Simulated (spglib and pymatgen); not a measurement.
**KTl₂MoF₆ in Fm-3m**

```cif
data_F24K4Mo4Tl8
_chemical_formula_sum 'K4 Tl8 Mo4 F24'
_space_group_name_H-M_alt 'Fm-3m'
_space_group_IT_number 225
_space_group_name_Hall '-F 4 2 3'
_cell_length_a 9.26678
_cell_length_b 9.26678
_cell_length_c 9.26678
_cell_angle_alpha 90.000
_cell_angle_beta 90.000
_cell_angle_gamma 90.000
loop_
_atom_site_label
_atom_site_type_symbol
_atom_site_symmetry_multiplicity
_atom_site_Wyckoff_symbol
_atom_site_fract_x
_atom_site_fract_y
_atom_site_fract_z
_atom_site_occupancy
K1 K 4 b 0.50000 0.50000 0.50000 1
Tl1 Tl 8 c 0.25000 0.25000 0.25000 1
Mo1 Mo 4 a 0.00000 0.00000 0.00000 1
F1 F 24 e 0.00000 0.00000 0.22643 1
```

Task: Decompose the zone-centre vibrations into irreducible representations and say which are IR or Raman active.

Result: Point group m-3m, 10 atoms in the primitive cell, 30 modes. Γ = A1g + Eg + T1g + 2T2g + 5T1u + T2u. Acoustic: T1u. IR active: 4T1u. Raman active: A1g + Eg + 2T2g. Silent: T1g + T2u. (Labels as in phonopy's character tables, standard setting.)

Coordinates from mp-560959 of the Materials Project (computed, not measured). By spglib and pymatgen, symprec 0.01 Å.
